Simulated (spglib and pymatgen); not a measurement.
## LuAl4Ni in Cmcm

```cif
data_Al16Lu4Ni4
_chemical_formula_sum 'Lu4 Al16 Ni4'
_space_group_name_H-M_alt 'Cmcm'
_space_group_IT_number 63
_space_group_name_Hall '-C 2c 2'
_cell_length_a 4.00577
_cell_length_b 15.08107
_cell_length_c 6.56711
_cell_angle_alpha 90.000
_cell_angle_beta 90.000
_cell_angle_gamma 90.000
loop_
_atom_site_label
_atom_site_type_symbol
_atom_site_symmetry_multiplicity
_atom_site_Wyckoff_symbol
_atom_site_fract_x
_atom_site_fract_y
_atom_site_fract_z
_atom_site_occupancy
Lu1 Lu 4 c 0.00000 0.12077 0.25000 1
Al1 Al 4 b 0.00000 0.50000 0.00000 1
Al2 Al 4 c 0.00000 0.07469 0.75000 1
Al3 Al 8 f 0.00000 0.31242 0.05286 1
Ni1 Ni 4 c 0.00000 0.22737 0.75000 1
```

Task: Describe the stacking of atomic layers parallel to (110) and the surface mesh of an ideal cut.

Result: Surface mesh 6.567 Å × 7.802 Å, angle 90.0°, area 51.24 Å². The stacking repeats (up to a lateral shift) every 3.872 Å. Layers (atoms within 0.1 Å grouped), per mesh:

```csv
layer,height (Å),atoms,gap to next (Å)
1,0.00,Al2,0.33
2,0.33,Ni,0.41
3,0.74,Lu,0.18
4,0.92,Al,0.58
5,1.50,Al,0.18
6,1.68,Lu,0.41
7,2.09,Ni,0.33
8,2.42,Al2,0.73
9,3.15,Al2,0.73
```

Coordinates from mp-16509 of the Materials Project (computed, not measured). By spglib and pymatgen, symprec 0.01 Å.
